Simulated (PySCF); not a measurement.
Series formyl-X, proton added: substituent effects on one reactive site. All species are isolated molecules in the gas phase. One relaxed conformer stands for each flexible species; it need not be the lowest. The site is fixed along the series; a substituent can offer a better one. Strings in code marks are SMILES.

All values below come from TPSSh-D3(BJ)/def2-TZVP in PySCF. All candidates: charge +1, multiplicity 1. Excitations are Tamm–Dancoff values on a coarser integration grid. The basis has no diffuse functions, so Rydberg states are missing or too high.

```yaml
T1 excitation (TDA): 6.47 eV
S1 excitation (TDA): 7.98 eV
HOMO–LUMO gap: 8.34 eV
```

### Question
Which member has these values?
(A) `[H]/[O+]=C\C`
(B) `[H]/[O+]=C\C#CC`
(C) `[H]/[O+]=C\O` (H–O–C–O torsion 0°)
(D) `[H]/[O+]=C/C=C` (C–C–C–O torsion 180°)

### Answer
C, `[H]/[O+]=C\O` (H–O–C–O torsion 0°). The others give `[H]/[O+]=C/C=C` (C–C–C–O torsion 180°): 3.06 eV, 5.78 eV, 4.75 eV; `[H]/[O+]=C\C#CC`: 3.04 eV, 3.36 eV, 4.08 eV; `[H]/[O+]=C\C`: 5.72 eV, 6.50 eV, 7.31 eV
